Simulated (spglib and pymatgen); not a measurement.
Lu(MnSn)$_{6}$: a form to analyse

A powder of Lu(MnSn)6 is hexagonal.

Simulated powder pattern, Fe Kα, λ = 1.93735 Å (kinematic, ideal powder, no thermal factors, no anomalous dispersion; the 18 strongest lines at most, above 1 %, up to 2θ = 90°):

| 2θ (°) | I/Imax (%) |
|---|---|
| 24.87 | 6.5 |
| 37.68 | 12 |
| 41.71 | 100 |
| 45.01 | 47 |
| 48.54 | 29 |
| 49.17 | 86 |
| 51.01 | 24 |
| 55.29 | 39 |
| 57.00 | 10 |
| 57.45 | 24 |
| 63.03 | 17 |
| 67.93 | 16 |
| 76.13 | 19 |
| 78.46 | 20 |
| 81.55 | 21 |
| 85.34 | 3.8 |
| 87.83 | 6.3 |
| 88.22 | 7.9 |

Task: Assign Miller indices and find the cell.

Result: Centring P, a = b = 5.442 Å, c = 8.999 Å, α = β = 90.00°, γ = 120.00°. Lines: 24.87° (0002), 37.68° (0003), 41.71° (1 1 -2 0), 45.01° (1 0 -1 3), 48.54° (2 0 -2 0), 49.17° (1 1 -2 2), 51.01° (0004), 55.29° (2 0 -2 2), 57.00° (1 0 -1 4), 57.45° (1 1 -2 3), 63.03° (2 0 -2 3), 67.93° (1 1 -2 4), 76.13° (3 0 -3 0), 78.46° (2 1 -3 3), 81.55° (3 0 -3 2), 85.34° (1 0 -1 6), 87.83° (2 1 -3 4), 88.22° (3 0 -3 3). The structure behind the pattern has space group P6/mmm (No. 191); the lines alone need not fix it.

Coordinates from mp-1103835 of the Materials Project (computed, not measured). Worked out with spglib and pymatgen to 0.01 Å.
